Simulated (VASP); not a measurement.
**A VASP study of Te3Pb (PW91): structure first, properties next**

Wanted: the relaxed cell of Te3Pb and its properties. The steps: rough relaxation of the start cell, full relaxation (PW91), second relaxation, density, ELF and potential (PW91), bands along the symmetry lines (PW91), density of states (PW91), bands along the symmetry lines (r2SCAN), volume scan with PW91, fit for PW91 and density of states (PW91), changed input. The cell is invented: it takes the structure of a Materials Project entry for SnTe3 (space group 225 there), with some of its atoms replaced by other elements, volume scaled by an estimate. It may not be a known or stable phase. The atoms of the start are displaced at random from the sites of a Fm-3m cell.

Method: PW91; plane waves and PAW (Pb_d, Te), in the first sound run; inputs show where later runs differ, in VASP 6.6.1.

**1. The starting structure**

Before any relaxation, the start is as follows. Symmetry: P1, No. 1, triclinic system. Conventional cell: a = 5.538 Å, b = 5.538 Å, c = 5.538 Å, α = 60.00°, β = 60.00°, γ = 60.00°. Pb has 8 Te at 3.37 to 3.42 Å nearest. Nearest to Te lie 4 Pb at 3.37 to 3.42 Å and 4 Te at 3.38 to 3.40 Å. Nearest to Te lie 4 Te at 3.37 to 3.40 Å and 4 Pb at 3.38 to 3.41 Å. Te has 8 Te at 3.37 to 3.40 Å nearest. It derives from SnTe3. it takes the structure of a Materials Project entry for SnTe3 (space group 225 there), with some of its atoms replaced by other elements, volume scaled by an estimate. Farther neighbours and most contacts between anions are not listed.

Structure file:

```cif
data_structure
_symmetry_space_group_name_H-M 'P 1'
_symmetry_Int_Tables_number 1
_cell_length_a 5.5376
_cell_length_b 5.5376
_cell_length_c 5.5376
_cell_angle_alpha 60.000
_cell_angle_beta 60.000
_cell_angle_gamma 60.000
_cell_volume 120.07
loop_
_atom_site_label
_atom_site_type_symbol
_atom_site_fract_x
_atom_site_fract_y
_atom_site_fract_z
_atom_site_occupancy
Pb1 Pb 0.00590 0.99775 0.99826 1
Te2 Te 0.24865 0.25182 0.25034 1
Te3 Te 0.75240 0.74950 0.74493 1
Te4 Te 0.50186 0.50240 0.49763 1
```

**2. Rough relaxation of the start cell**

The start is only an estimate, so a cheap relaxation brings it near a minimum before any careful run. PW91 is the forerunner of PBE and gives much the same.

File INCAR:

```
SYSTEM = Te3Pb
PREC = Normal
ENCUT = 400
EDIFF = 1E-05
NELM = 60
ISMEAR = 0
SIGMA = 0.05
LREAL = .FALSE.
ALGO = Fast
GGA = 91
NBANDS = 22
LORBIT = 11
LWAVE = .FALSE.
LCHARG = .FALSE.
KPAR = 2
IBRION = 2
NSW = 40
ISIF = 3
EDIFFG = -0.04
```

File POSCAR:

```
Te3Pb
1.0
    0.0000000000      3.9156440000      3.9156440000
    3.9156440000      0.0000000000      3.9156440000
    3.9156440000      3.9156440000      0.0000000000
Pb Te
1 3
Direct
    0.0058990000     -0.0022450000     -0.0017370000
    0.2486550000      0.2518210000      0.2503420000
    0.7523950000      0.7495020000      0.7449340000
    0.5018630000      0.5024010000      0.4976310000
```

File KPOINTS:

```
Automatic mesh
0
Gamma
4 4 4
0 0 0
```

The projector-augmented-wave data sets are Pb_d and Te (PBE family, release 64).

Launch:

```sh
$ mpirun -np 2 vasp_std
```

What it wrote:

```text
[banner, memory and clock lines left out]
running    2 mpi-ranks, on    1 nodes
[...]
|                                                                             |
|               ----> ADVICE to this user running VASP <----                  |
|                                                                             |
|     You enforced a specific xc type in the INCAR file but a different       |
|     [... a line on the potential file left out ...]
|     I HOPE YOU KNOW WHAT YOU ARE DOING!                                     |
|                                                                             |

 LDA part: xc-table for (Slater(with rela. corr.)+CA(PZ))
 , standard interpolation
 POSCAR, INCAR and KPOINTS ok, starting setup
[...]
entering main loop
       N       E                     dE             d eps       ncg     rms          rms(c)
DAV:   1     0.222418826636E+03    0.22242E+03   -0.11266E+04  1592   0.107E+03
DAV:   2     0.664974870020E+01   -0.21577E+03   -0.20528E+03  1728   0.286E+02
DAV:   3    -0.120864728265E+02   -0.18736E+02   -0.17850E+02  2022   0.884E+01
DAV:   4    -0.127260994779E+02   -0.63963E+00   -0.63415E+00  1990   0.183E+01
[...]
RMM:  10    -0.126258428216E+02   -0.13398E-04   -0.42240E-04  1890   0.167E-01    0.171E-01
RMM:  11    -0.126258150476E+02    0.27774E-04   -0.18815E-04  1601   0.106E-01    0.234E-01
RMM:  12    -0.126258245057E+02   -0.94581E-05   -0.49092E-05  1412   0.659E-02
   1 F= -.12625825E+02 E0= -.12620268E+02  d E =-.126258E+02
[... from here on, the cycles between the ionic steps are left out ...]
   2 F= -.12627902E+02 E0= -.12622898E+02  d E =-.207757E-02
   4 F= -.12627887E+02 E0= -.12622935E+02  d E =-.206260E-02
   7 F= -.12637755E+02 E0= -.12635538E+02  d E =-.985680E-02
  10 F= -.12647645E+02 E0= -.12646171E+02  d E =-.281273E-02
  13 F= -.12652008E+02 E0= -.12650655E+02  d E =-.717623E-02
  16 F= -.12686235E+02 E0= -.12684475E+02  d E =-.342268E-01
  19 F= -.12761752E+02 E0= -.12758201E+02  d E =-.755169E-01
  22 F= -.12779327E+02 E0= -.12777685E+02  d E =-.887307E-02
  25 F= -.12803777E+02 E0= -.12801502E+02  d E =-.239562E-01
  28 F= -.12817230E+02 E0= -.12815161E+02  d E =-.737674E-02
  31 F= -.12856342E+02 E0= -.12854459E+02  d E =-.300505E-01
  34 F= -.12881645E+02 E0= -.12879886E+02  d E =-.179184E-01
  37 F= -.13024727E+02 E0= -.13023279E+02  d E =-.234414E-01
  39 F= -.13055290E+02 E0= -.13053942E+02  d E =-.212321E-01
  40 F= -.13074457E+02 E0= -.13073907E+02  d E =-.403991E-01
[...]
```

Wall time 4.2 min (2 MPI ranks of AMD EPYC 9R14 (Zen 4), shared host); peak memory 0.36 GiB.

Lines that name or quote the potential files are left out of all logs, and their timing lines are given in words.

Parts of OUTCAR (step 2):

```text
 k-point     1 :       0.0000    0.0000    0.0000
  band No.  band energies     occupation
    ...
     12       2.4787      2.00000
     13       2.9996      2.00000
     14       3.3899      2.00000
     15       3.4440      2.00000
     16       4.2159      2.00000
     17       5.9181      0.00000
     18       6.0537      0.00000
     19       6.7113      0.00000
     20       7.8357      0.00000
     21       8.8002      0.00000
    ...

  Total        1.0943249      1.3577783      1.0664802      0.1115637      0.2586875      0.0230801
  in kB       12.2169040     15.1580652     11.9060494      1.2454828      2.8879544      0.2576634
  external PRESSURE =      13.0936729 kB  Pullay stress =       0.0000000 kB

 POSITION                                       TOTAL-FORCE (eV/Angst)
 -----------------------------------------------------------------------------------
      4.72615      4.94145     -1.26796        -0.134826     -0.179873     -0.168172
      2.44398      1.45832      1.51828        -0.067594      0.159988      0.285080
      6.08256      5.88397      3.64928         0.183539      0.170341      0.112314
      4.27153      3.82723      2.77769         0.018881     -0.150456     -0.229222
 -----------------------------------------------------------------------------------
    total drift:                                0.001979      0.003822      0.013284

  FREE ENERGIE OF THE ION-ELECTRON SYSTEM (eV)
  ---------------------------------------------------
  free  energy   TOTEN  =       -13.0744567322 eV

  energy  without entropy=      -13.0733574693  energy(sigma->0) =      -13.07390710

[... 19 further parts left out ...]
[key lines of the parts left out:]
E-fermi :   5.6199
```

The relaxation used up its NSW steps before forces and stress met EDIFFG.

The next step goes on from the cell that it reached.

**3. Full relaxation (PW91)**

Properties are meant for the cell that this level of theory prefers, so cell and atoms are relaxed first (ISIF = 3) until forces and stress are small; EDIFFG sets the threshold.

File INCAR:

```
SYSTEM = Te3Pb
PREC = Accurate
ENCUT = 400
EDIFF = 1E-06
NELM = 100
ISMEAR = 0
SIGMA = 0.05
LREAL = .FALSE.
ALGO = Normal
GGA = 91
NBANDS = 22
LORBIT = 11
LWAVE = .FALSE.
LCHARG = .FALSE.
KPAR = 2
IBRION = 2
NSW = 60
ISIF = 3
EDIFFG = -0.01
```

File POSCAR:

```
Te3Pb
1.0
   -0.0415867198      3.3073648500      3.2161174828
    3.8297991599     -0.5094100524      3.6638053396
    4.7514249851      4.7711071696     -1.4757536541
Pb Te
1 3
Direct
    0.0602778766      0.0014135459      0.9940682487
    0.1683590917      0.3581218395      0.2271843645
    0.7626134682      0.6378469965      0.7727050665
    0.5175615635      0.5040966181      0.4972123203
```

File KPOINTS:

```
Automatic mesh
0
Gamma
5 4 3
0 0 0
```

Launch:

```sh
$ mpirun -np 2 vasp_std
```

What it wrote:

```text
[banner, memory and clock lines left out]
running    2 mpi-ranks, on    1 nodes
[...]
[... a notice as in an earlier step ...]

 LDA part: xc-table for (Slater(with rela. corr.)+CA(PZ))
 , standard interpolation
 POSCAR, INCAR and KPOINTS ok, starting setup
[...]
entering main loop
       N       E                     dE             d eps       ncg     rms          rms(c)
DAV:   1     0.222107067090E+03    0.22211E+03   -0.10783E+04  1364   0.108E+03
DAV:   2     0.830365111237E+01   -0.21380E+03   -0.20328E+03  1454   0.279E+02
DAV:   3    -0.124932105084E+02   -0.20797E+02   -0.19964E+02  1792   0.928E+01
DAV:   4    -0.132735294983E+02   -0.78032E+00   -0.77636E+00  1738   0.210E+01
[...]
DAV:  10    -0.131025722848E+02   -0.37235E-04   -0.28352E-04  1702   0.107E-01    0.566E-02
DAV:  11    -0.131025892925E+02   -0.17008E-04   -0.47718E-05  1856   0.593E-02    0.195E-02
DAV:  12    -0.131025894122E+02   -0.11970E-06   -0.83945E-06  1670   0.226E-02
   1 F= -.13102589E+02 E0= -.13100259E+02  d E =-.131026E+02
[... from here on, the cycles between the ionic steps are left out ...]
   2 F= -.13140216E+02 E0= -.13138899E+02  d E =-.376265E-01
   6 F= -.13218691E+02 E0= -.13217369E+02  d E =-.761760E-01
  11 F= -.13287397E+02 E0= -.13285859E+02  d E =-.534869E-01
  16 F= -.13362810E+02 E0= -.13361492E+02  d E =-.514180E-01
  21 F= -.13412672E+02 E0= -.13410378E+02  d E =-.890851E-02
  26 F= -.13446192E+02 E0= -.13445714E+02  d E =-.102885E-01
  31 F= -.13455795E+02 E0= -.13455322E+02  d E =-.586296E-02
  36 F= -.13459509E+02 E0= -.13458852E+02  d E =-.150311E-02
  41 F= -.13463130E+02 E0= -.13462349E+02  d E =-.194364E-02
  46 F= -.13472062E+02 E0= -.13470967E+02  d E =-.168350E-02
  51 F= -.13479806E+02 E0= -.13478693E+02  d E =-.512883E-02
  56 F= -.13486960E+02 E0= -.13485786E+02  d E =-.229541E-02
  59 F= -.13488591E+02 E0= -.13487662E+02  d E =-.678358E-03
  60 F= -.13488855E+02 E0= -.13487957E+02  d E =-.942640E-03
[...]
```

The job ended after 14 min (2 MPI ranks; peak memory 0.47 GiB).

OUTCAR, selected parts (step 3):

```text
 k-point     1 :       0.0000    0.0000    0.0000
  band No.  band energies     occupation
    ...
     12       2.3820      2.00000
     13       3.4794      2.00000
     14       3.5922      2.00000
     15       4.1195      2.00000
     16       4.2674      2.00000
     17       5.2933      0.00000
     18       5.6877      0.00000
     19       6.8551      0.00000
     20       7.7052      0.00000
     21       7.9185      0.00000
    ...

  Total        0.0518250     -0.1267727      0.1233466     -0.0594414      0.0175534     -0.0581721
  in kB        0.5584846     -1.3661462      1.3292255     -0.6405608      0.1891619     -0.6268830
  external PRESSURE =       0.1738546 kB  Pullay stress =       0.0000000 kB

 POSITION                                       TOTAL-FORCE (eV/Angst)
 -----------------------------------------------------------------------------------
      4.86852      5.97002     -3.10922        -0.018125      0.010593     -0.021084
      2.47344      1.46510      1.52607         0.010907     -0.026296      0.045117
      5.35446      6.74481      2.29634         0.018798      0.018913     -0.026799
      3.91073      4.12530      1.90460        -0.011581     -0.003211      0.002765
 -----------------------------------------------------------------------------------
    total drift:                               -0.000233     -0.000489      0.000294

  FREE ENERGIE OF THE ION-ELECTRON SYSTEM (eV)
  ---------------------------------------------------
  free  energy   TOTEN  =       -13.4888548194 eV

  energy  without entropy=      -13.4870584260  energy(sigma->0) =      -13.48795662

[... 1 part as in an earlier step ...]

[... 18 further parts left out ...]
[key lines of the parts left out:]
E-fermi :   4.7856
```

CONTCAR:

```
Te3Pb
   1.00000000000000
     0.0387612208557332    2.9961710227777307    3.0608741791216842
     2.9589523146387688   -0.7462124306062883    3.8724571845839821
     4.8595089608489479    5.9831273723459741   -3.1370437681473726
  Pb              Te
     1     3
Direct
     0.0002508539234540    0.0056839260338857    0.9983919019494192
     0.1493396995072674    0.4603365652617086    0.2275001894243782
     0.8541348538314487    0.5390529688364134    0.7668097964251948
     0.5050865927378287    0.4964055398679962    0.4984681122010121
```

The relaxation used up its NSW steps before forces and stress met EDIFFG.

[end of part 1 of 6]

[Lines on the potential files, build, host, timing and source positions are cut from VASP's logs without a mark.]

[Logs are printed without paths, hosts, clocks, repeated set-up lines and the standing remarks that a program may print on its own settings, such as how far it seeks lower states.]

[Hosts, paths, dates, database ids (printed as entryN), source tags and the programs' standing remarks are cut or masked in the printed files.]

[A measured line is paired with the nearest computed mode of its activity, which favours agreement.]

[In band tables of VASP the shares of atoms and orbitals are scaled to a sum of 1 inside the atoms' spheres.]
